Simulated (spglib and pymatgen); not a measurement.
Hf₁₀SiMo₃: hexagonal, a = 8.6976 Å, b = 8.6976 Å, c = 8.7485 Å, α = 90.00°, β = 90.00°, γ = 120.00°.

Q: Give the spacings of the planes (101) and (1 -2 2) and the angle between them.

A: d(101) = 5.708 Å, d(1 -2 2) = 3.084 Å, angle between normals 62.6°; both lie in the zone [2 -1 -2].

Q: Compute d for (2 -1 0) and (3 -1 3) and their interplanar angle.

A: d(2 -1 0) = 4.349 Å, d(3 -1 3) = 2.037 Å, angle between normals 45.4°; both lie in the zone [-3 -6 1].

Q: Compute d for (110) and (3 -2 0) and their interplanar angle.

A: d(110) = 4.349 Å, d(3 -2 0) = 2.847 Å, angle between normals 70.9°; both lie in the zone [0 0 -1].

Structure: Materials Project mp-1194467, relaxed with DFT. Analysis: spglib and pymatgen, 0.01 Å.
